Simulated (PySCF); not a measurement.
Gas-phase reaction: 2 SiHI3 + 4 H ⇌ 3 I2 + 2 SiH3

Method: PySCF energies plus ideal-gas RRHO corrections (1 bar). 'Table' is the NASA 1993 thermochemical table (part measured, part estimated). After a fit of one offset per element over all species, the range-separated, M06-2X, PBE0/def2-QZVP and CCSD(T)/def2-TZVPP enthalpies, where run, lie to one side of the table for I2 (+16 kJ/mol), SiH3 (-20 kJ/mol): a fault of the table's entry, another state or a shared error of the levels is possible; this was not checked at source. † marks an energy on the PBE0/def2-TZVP geometry and frequencies; other levels use their own. CCSD(T) freezes the core. Open shells (unrestricted): H (multiplicity 2), SiH3 (multiplicity 2); the rest are closed-shell singlets. I: scalar-relativistic def2 core potential, no spin-orbit coupling. CCSD(T) isn't extrapolated to the basis-set limit; its ΔH°(298 K) is -117.1 kJ in def2-SVP and -95.0 kJ in def2-TZVPP. The harmonic model lacks anharmonicity and excited electronic states, which grow with temperature; levels with a mode under 35 cm⁻¹ are left out. Soft modes under 120 cm⁻¹ make the harmonic entropy rough for SiHI3. The table's entry may be an old estimate for SiHI3, SiH3 (not checked at source).

log10 K (1 bar standard state):

```
T (K)  table  CCSD(T)/def2-TZVPP†  PBE/def2-SVP  PBE0/def2-QZVP†
-----  -----  -------------------  ------------  ---------------
500     12.2                  9.7          11.0             10.4
1200     3.6                  2.4           3.0              2.7
1400     2.6                  1.5           2.0              1.8
1600     1.8                  0.8           1.3              1.1
2500    -0.3                 -1.1          -0.8             -0.9
```
Ten kJ in ΔG° is worth 1.04 decades in K at 500 K and 0.21 at 2500 K.
